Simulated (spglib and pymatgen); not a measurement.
## DySbTe3: a form to analyse

```yaml
crystal:
  lattice:
    - [2.17807, 1.25751, 10.47144]
    - [-2.17807, 1.25751, 10.47144]
    - [0.00000, -2.51502, 10.47144]
  atoms:
    - { symbol: Dy, position: [0.39764, 0.39764, 0.39764] }
    - { symbol: Sb, position: [0.60108, 0.60108, 0.60108] }
    - { symbol: Te, position: [0.00224, 0.00224, 0.00224] }
    - { symbol: Te, position: [0.21548, 0.21548, 0.21548] }
    - { symbol: Te, position: [0.78354, 0.78354, 0.78354] }
```

**Question.** Determine the space group and list the independent atoms.

**Answer.** Trigonal, point group 3m, Pearson symbol hR5; the primitive cell holds 5 atoms. Sites, in one of the equivalent choices of origin:

Space group R3m, hexagonal axes (No. 160); a = b = 4.356 Å, c = 31.414 Å, α = β = 90.00°, γ = 120.00°

```tsv
atom	site	symmetry	x	y	z
Dy	3a	3m	0.0000	0.0000	0.6024
Sb	3a	3m	0.0000	0.0000	0.3989
Te	3a	3m	0.0000	0.0000	0.9978
Te	3a	3m	0.0000	0.0000	0.7845
Te	3a	3m	0.0000	0.0000	0.2165
```

Coordinates from mp-1225550 of the Materials Project (computed, not measured). Worked out with spglib and pymatgen to 0.01 Å.
